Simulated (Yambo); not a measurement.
Material: Sr$_{2}$NCl (space group R-3m, No. 166) under isotropic strain of -3 % on all lattice vectors; a = b = c = 7.0987 Å, α = β = γ = 30.47° (4 atoms in the cell). The PBEsol cell relaxed from Materials Project entry mp-23033 was given an isotropic strain of -3 % on all lattice vectors, and the atoms were relaxed again.

With PBEsol (Quantum ESPRESSO, PseudoDojo norm-conserving, 84 Ry, no spin-orbit coupling), the gap between the mesh's edge points (F → F) is 1.535 eV.

### Question
What does a G0W0 run in Yambo give for it (4×4×4 Γ-centred k mesh, 132 bands and a 7 Ry block in the screening, 132 bands in G with the Bruneval-Gonze terminator, plasmon pole fitted at 27.2 eV)?

### Answer
The correction is 1.121 eV, giving 2.656 eV, 1.7 times the PBEsol value.  Convergence of the G0W0 settings was not tested.
